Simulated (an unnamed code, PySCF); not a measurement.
Gas-phase reaction (SMILES): COB(OC)N(C)C + F (HF) -> COB(F)OC [fluoro(dimethoxy)borane] + CNC [N-methylmethanamine]; hydrogen fluoride cleaves one B-N bond, a model of a ligand-exchange step.

Structures are relaxed separately at B3LYP-D3(BJ)/def2-TZVP in the unnamed code, one conformer each, not searched for the lowest. Valence correlation only, unless marked. No spin-orbit coupling. No relativistic terms. CBS marks a two-point X^-3 extrapolation of the correlation energy; Hartree-Fock from the larger set. The bracket is a focal-point correction in the basis named. Thermal terms are rigid-rotor harmonic-oscillator values from B3LYP-D3(BJ) frequencies (unnamed code or PySCF) at 298.15 K and 1 atm. 1 Eh = 627.5095 kcal/mol.

```json
[
 {"species": "COB(OC)N(C)C", "E, RI-MP2/CBS(cc-pVTZ,cc-pVQZ)+[CCSD(T)-MP2]/cc-pVTZ (unnamed code) (Eh)": "-389.37510", "E, B3LYP-D3(BJ)/def2-TZVPD (unnamed code + dftd3) (Eh)": "-389.99929", "H - E (Eh)": "0.18473"},
 {"species": "F (HF)", "E, RI-MP2/CBS(cc-pVTZ,cc-pVQZ)+[CCSD(T)-MP2]/cc-pVTZ (unnamed code) (Eh)": "-100.39237", "E, B3LYP-D3(BJ)/def2-TZVPD (unnamed code + dftd3) (Eh)": "-100.49389", "H - E (Eh)": "0.01259"},
 {"species": "COB(F)OC", "E, RI-MP2/CBS(cc-pVTZ,cc-pVQZ)+[CCSD(T)-MP2]/cc-pVTZ (unnamed code) (Eh)": "-354.78622", "E, B3LYP-D3(BJ)/def2-TZVPD (unnamed code + dftd3) (Eh)": "-355.28319", "H - E (Eh)": "0.10112"},
 {"species": "CNC", "E, RI-MP2/CBS(cc-pVTZ,cc-pVQZ)+[CCSD(T)-MP2]/cc-pVTZ (unnamed code) (Eh)": "-135.00022", "E, B3LYP-D3(BJ)/def2-TZVPD (unnamed code + dftd3) (Eh)": "-135.23146", "H - E (Eh)": "0.09743"}
]
```

### Question
Work out ΔE and ΔH at 298.15 K at the first level, then ΔH at the second.

### Answer

1. ΔE = [(-354.78622) + (-135.00022)] - [(-389.37510) + (-100.39237)] = -0.01897 Eh = -11.9 kcal/mol at RI-MP2/CBS(cc-pVTZ,cc-pVQZ)+[CCSD(T)-MP2]/cc-pVTZ.
2. The terms H - E add up to 0.00123 Eh, so ΔH = (-0.01897 + (0.00123))×627.5095 = -11.1 kcal/mol.
3. At B3LYP-D3(BJ)/def2-TZVPD the same steps give ΔE = -13.5 and ΔH = -12.7 kcal/mol, a shift of -1.6 from the first level.
4. These values are not checked against measurement here, since the tables used lack a sound gas-phase enthalpy of formation for at least one species.
